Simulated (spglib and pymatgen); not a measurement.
CeZnGe structure problem

Here is the system:

```cif
data_Ce4Ge4Zn4
_chemical_formula_sum 'Ce4 Zn4 Ge4'
_space_group_name_H-M_alt 'P 1'
_space_group_IT_number 1
_cell_length_a 4.27720
_cell_length_b 4.27720
_cell_length_c 16.79895
_cell_angle_alpha 90.000
_cell_angle_beta 90.000
_cell_angle_gamma 120.000
loop_
_space_group_symop_operation_xyz
  'x, y, z'
loop_
_atom_site_label
_atom_site_type_symbol
_atom_site_fract_x
_atom_site_fract_y
_atom_site_fract_z
_atom_site_occupancy
Ce1 Ce 0.00000 0.00000 0.75000 1
Ce2 Ce 0.00000 0.00000 0.25000 1
Ce3 Ce 0.00000 0.00000 0.50000 1
Ce4 Ce 0.00000 0.00000 0.00000 1
Zn1 Zn 0.66667 0.33333 0.85682 1
Zn2 Zn 0.33333 0.66667 0.14318 1
Zn3 Zn 0.33333 0.66667 0.35682 1
Zn4 Zn 0.66667 0.33333 0.64318 1
Ge1 Ge 0.66667 0.33333 0.11669 1
Ge2 Ge 0.33333 0.66667 0.88331 1
Ge3 Ge 0.33333 0.66667 0.61669 1
Ge4 Ge 0.66667 0.33333 0.38331 1
```

Question: Find the space group, the conventional cell and the occupied Wyckoff positions.

Answer: Hexagonal, point group 6/mmm, Pearson symbol hP12; the primitive cell holds 12 atoms. Sites, in one of the equivalent choices of origin:

Space group P6₃/mmc (No. 194); a = 4.277 Å, b = 4.277 Å, c = 16.799 Å, α = 90.00°, β = 90.00°, γ = 120.00°

```json
[
 {"atom": "Ce", "site": "2b", "symmetry": "-6m2", "x": "0.0000", "y": "0.0000", "z": "0.2500"},
 {"atom": "Ce", "site": "2a", "symmetry": "-3m.", "x": "0.0000", "y": "0.0000", "z": "0.0000"},
 {"atom": "Zn", "site": "4f", "symmetry": "3m.", "x": "0.3333", "y": "0.6667", "z": "0.1432"},
 {"atom": "Ge", "site": "4f", "symmetry": "3m.", "x": "0.6667", "y": "0.3333", "z": "0.1167"}
]
```

Structure: Materials Project mp-19927, relaxed with DFT. By spglib and pymatgen, symprec 0.01 Å.
